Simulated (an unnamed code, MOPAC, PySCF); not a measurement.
Isomers of C3H6O: 1 is CC(C)=O, 2 is C1C(C1)O; one conformer of each (the lowest of an xTB search), B3LYP-D3(BJ)/def2-TZVP minima.
Isomer 1 (charge 0, multiplicity 1):
```tsv
atom	x (Å)	y (Å)	z (Å)
C	-1.2678	-0.1527	0.2151
C	-0.0125	0.6373	-0.0827
C	1.2738	-0.1537	-0.1756
O	-0.0358	1.8359	-0.2379
H	-1.4326	-0.9038	-0.5616
H	-1.1593	-0.6923	1.1594
H	-2.1249	0.5143	0.2686
H	1.4643	-0.6730	0.7672
H	1.1902	-0.9217	-0.9488
H	2.1046	0.5098	-0.4036
```
Isomer 2 (charge 0, multiplicity 1):
```xyz
10

O      1.7420    -0.3926    -0.2839
C      0.5591    -0.2043     0.4452
C     -0.7795    -0.5821    -0.1042
C     -0.4156     0.8789     0.1089
H      1.5725    -0.2136    -1.2151
H      0.7524    -0.4048     1.4901
H     -0.8150    -0.9375    -1.1267
H     -1.5079    -1.0419     0.5506
H     -0.2150     1.4713    -0.7755
H     -0.8929     1.4267     0.9106
```

No zero-point or thermal terms.

The state that AM1 reach isn't checked.

Codes used: unnamed code (Gaussian basis) for Hartree–Fock, density functionals and correlated methods; MOPAC for AM1 (differences of heats of formation); PySCF for M06-2X. Each number belongs to the level named beside it.

Question: One of these levels gives 20.91 kcal/mol for the electronic energy of isomer 2 less that of isomer 1. Name it.
A. M06-2X/def2-TZVPP
B. AM1
C. B3LYP/def2-TZVPP

Answer: B, AM1. The others give 31.10 (B3LYP/def2-TZVPP), 24.71 (M06-2X/def2-TZVPP)

The unnamed code is a quantum-chemistry and plane-wave program.
